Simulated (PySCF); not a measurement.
C3H6O2Si, SMILES C[C@H]1O[SiH2]C1=O.

Geometry optimised at B3LYP-D3(BJ)/def2-SVP. The structure was generated by enumeration; whether it is a known compound was not checked.

Computed with TDDFT-CAM-B3LYP/def2-SVPD (PySCF).

Vertical excitations. 

Computed lowest excited states:
```tsv
state	energy (eV)	λ (nm)	f	main pairs
S1	3.30	376	0.001	HOMO→LUMO 97 %
S2	5.50	225	0.064	HOMO→LUMO+1 96 %
S3	5.98	207	0.004	HOMO−1→LUMO 97 %
S4	6.55	189	0.001	HOMO−1→LUMO+1 95 %
S5	6.72	185	0.014	HOMO→LUMO+2 87 %
S6	6.98	178	0.001	HOMO−2→LUMO 96 %
S7	7.57	164	0.135	HOMO→LUMO+3 62 %, HOMO→LUMO+4 18 %
S8	7.69	161	0.011	HOMO→LUMO+4 37 %, HOMO→LUMO+5 34 %, HOMO→LUMO+3 17 %, HOMO→LUMO+6 7 %
S9	7.80	159	0.010	HOMO→LUMO+5 54 %, HOMO→LUMO+4 22 %
S10	7.87	157	0.001	HOMO−5→LUMO 26 %, HOMO−4→LUMO 23 %, HOMO−7→LUMO 22 %
T1	2.67	464	0	HOMO→LUMO 96 %
T2	4.96	250	0	HOMO→LUMO+1 93 %
T3	5.50	225	0	HOMO−1→LUMO 77 %
T4	6.09	204	0	HOMO−5→LUMO 26 %, HOMO−1→LUMO 20 %, HOMO−6→LUMO 17 %, HOMO−7→LUMO 13 %
```
Triplets are in the Tamm–Dancoff approximation, which puts them higher than full response would, so one can lie above its singlet here.
